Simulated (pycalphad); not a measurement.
Source of the numbers: pycalphad with the COST 507 light-alloy database (1999); pressure 1 atm. The database dates from 1999; later assessments differ in places, in temperatures and in the compounds included. Diffusion is slow at the low end, where real alloys seldom reach equilibrium.

**Mg-10.32Al-5.05Cu (at.%): equilibrium cooling sequence**

| T (°C) | phases above | phases below |
|---|---|---|
| 559.6 | liquid | hcp + liquid |
| 512.8 | hcp + liquid | hcp + LAVES_C15 + liquid |
| 497.4 | hcp + LAVES_C15 + liquid | hcp + LAVES_C36 + liquid |
| 479.9 | hcp + LAVES_C36 + liquid | hcp + LAVES_C36 |
| 408.3 | hcp + LAVES_C36 | hcp + LAVES_C36 + QPHASE |

Changes were sought between steps of 20 K, so a narrower field can be missed.

Database names, with the compositions (at.%) that they take in these runs: LAVES_C36: Al 35-37 Mg 33 Cu 30-32; QPHASE: Al 44 Mg 37 Cu 19.
